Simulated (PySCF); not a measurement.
Gas-phase reaction: 2 (CH3)3Si = (CH3)2SiH2 + C3H6 (cyclic) + H2CSiH2

Energies from PySCF (xtb for GFN2), thermal terms from the rigid-rotor harmonic-oscillator model, ideal gas at 1 bar. † marks an energy on the PBE0/def2-TZVP geometry and frequencies; other levels use their own. MP2 freezes the core. Open shells (unrestricted): (CH3)3Si (multiplicity 2); the rest are closed-shell singlets. GFN2 has no spin-polarisation term. B3LYP is the form with VWN-RPA correlation. (CH3)3Si, H2CSiH2: computed as isolated molecules; such fragments, hydroxides, amides, oligomers or adducts are transient or little studied in the gas. MP2 isn't extrapolated to the basis-set limit; its ΔH°(298 K) is 96.8 kJ in def2-SVP and 112.8 kJ in def2-TZVPP. The harmonic model lacks anharmonicity and excited electronic states, which grow with temperature; levels with a mode under 35 cm⁻¹ are left out. Internal rotation in (CH3)3Si, (CH3)2SiH2 is treated as a harmonic vibration of one conformer, which makes the entropy rough.

| level | ΔE electronic, kJ | ΔH°(298 K), kJ | ΔS°(298 K), J/K | ΔG°(2500 K), kJ |
|---|---|---|---|---|
| B3LYP/def2-TZVP† | 118 | 96 | 104 | -120 |
| GFN2-xTB | -108 | -141 | 98 | -367 |
| HF/def2-TZVP† | 180 | 158 | 104 | -58 |
| MP2/def2-SVP† | 119 | 97 | 104 | -119 |
| PBE/def2-SVP | 127 | 104 | 102 | -109 |
| PBE0/def2-QZVP† | 153 | 131 | 104 | -85 |
| PBE0/def2-TZVP | 151 | 128 | 104 | -88 |
| ωB97M-V/def2-TZVP† | 121 | 98 | 104 | -118 |
ΔH° is lowest at GFN2-xTB and highest at HF/def2-TZVP†. No reference value is set beside these.
